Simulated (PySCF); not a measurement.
Gas-phase reaction: 2 TaOF3 + 4 HF ⇌ 2 TaF5 + 2 H2 + O2

Energies from PySCF, thermal terms from the rigid-rotor harmonic-oscillator model, ideal gas at 1 bar. † marks an energy on the PBE0/def2-TZVP geometry and frequencies. MP2 freezes the core. Open shells (unrestricted): O2 (multiplicity 3); the rest are closed-shell singlets. Ta: scalar-relativistic def2 core potential, no spin-orbit coupling. TaOF3: computed as isolated molecules; such fragments, hydroxides, amides, oligomers or adducts are transient or little studied in the gas. MP2 isn't extrapolated to the basis-set limit.

PBE0/def2-SVP† gives ΔH°(298 K) = 9 kJ.

**Question.** What do BLYP/def2-TZVP†, MP2/def2-SVP†, r2SCAN/def2-TZVP† give?

**Answer.** BLYP/def2-TZVP†: 76 kJ; MP2/def2-SVP†: 142 kJ; r2SCAN/def2-TZVP†: 41 kJ. For scale, ΔH°(298 K) is 9 kJ at this level, 87 kJ at ωB97M-V/def2-TZVP†, and runs from -280 to 235 kJ over the 18 levels computed.
